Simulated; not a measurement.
An input for the program (NaCl (Halite)):

```yaml
crystal:
  lattice:
    - [0.0, 2.82005, 2.82005]
    - [2.82005, 0.0, 2.82005]
    - [2.82005, 2.82005, 0.0]
  atoms:
    - { symbol: Na, position: [0.0, 0.0, 0.0] }
    - { symbol: Cl, position: [0.5, 0.5, 0.5] }
kpoints:
  mp_grid: { grid: [10, 10, 10] }
hamiltonian:
  xc: pbe
scf:
  occupations: { method: fixed }
gw:
  n_empty_bands: 30
  ecut_chi: 110
  qp_bands: [v1, c1]
  qp_kpoints: []
  bse:
    transition_bands: [v3, c2]
    qp_source: scissors
    spin: singlet
    broadening: 0.05
    e_max: 10
    de: 0.1
    n_excitons: 8
    scissors: 2.769
```

```sh
dft run input.yaml --threads 3 --pin off --max-ram 92160MiB --backend cuda --events-out ev --progress --plain --runs-dir out --devices 1 --max-vram 13GiB
```

Q: How long will it take on 1 × NVIDIA H100 80GB HBM3 (shared by 6 runs) with 3 threads of AMD EPYC 7R13 (Zen 3), shared host, and how much memory?

It took 35 s; on shared hardware allow 17 s to 70 s. Peak host memory was 1.4 GiB. The sizes that set the cost: 893 plane waves a state, 47 irreducible k points, 38 bands summed, 113 plane waves in the screening, 6006 rows in the electron-hole matrix and 8 SCF cycles.

The kernel grows as the square of the matrix size, and full diagonalisation as its cube.

[Paths, hosts, dates, memory and timing lines, banners, echoed tables and standing remarks are left out of the program output.]

[Logs are printed without paths, hosts, clocks, repeated set-up lines and the standing remarks that a program may print on its own settings, such as how far it seeks lower states.]

[Runs of the session that timed out or met a known fault of the program may be left out.]

[Cells called generated may have been cut or substituted from an entry of the Crystallography Open Database or the Materials Project.]

[Hosts, paths, dates, database ids (printed as entryN), source tags and the programs' standing remarks are cut or masked in the printed files.]
